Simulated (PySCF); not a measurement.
Gas-phase reaction: GaCl3 + 2 H → GaH2Cl + 2 Cl

Computed with PySCF and rigid-rotor harmonic-oscillator thermochemistry at 1 bar. † marks an energy on the PBE0/def2-TZVP geometry and frequencies; other levels use their own. CCSD(T) freezes the core. 6-31G* has spherical d functions here. Open shells (unrestricted): H (multiplicity 2), Cl (multiplicity 2, electronic degeneracy 6); the rest are closed-shell singlets. Spin-orbit splitting is ignored; it lowers the true energy and changes the entropy of Cl. B3LYP is the form with VWN-RPA correlation. Ga: all electrons, no relativistic terms. GaH2Cl: computed as isolated molecules; such fragments, hydroxides, amides, oligomers or adducts are transient or little studied in the gas. CCSD(T) isn't extrapolated to the basis-set limit; its ΔH°(298 K) is 166.7 kJ in def2-SVP and 173.6 kJ in def2-TZVPP. The harmonic model lacks anharmonicity and excited electronic states, which grow with temperature; levels with a mode under 35 cm⁻¹ are left out.

ΔH° and ΔS° at 298 K: B3LYP/6-31G* 136 kJ, 45 J/K; CCSD(T)/def2-SVP† 167 kJ, 46 J/K; HF/def2-TZVP† 142 kJ, 46 J/K.

Problem. With the heat capacities included, give log10 K (1 bar) at 1000, 1200, 1400, 1600, 2500 K from B3LYP/6-31G*, CCSD(T)/def2-SVP†, HF/def2-TZVP†.

Solution. 
```tsv
T (K)	B3LYP/6-31G*	CCSD(T)/def2-SVP†	HF/def2-TZVP†
1000	-5.2	-6.8	-5.5
1200	-4.2	-5.5	-4.4
1400	-3.4	-4.5	-3.6
1600	-2.8	-3.8	-3.0
2500	-1.4	-2.0	-1.5
```
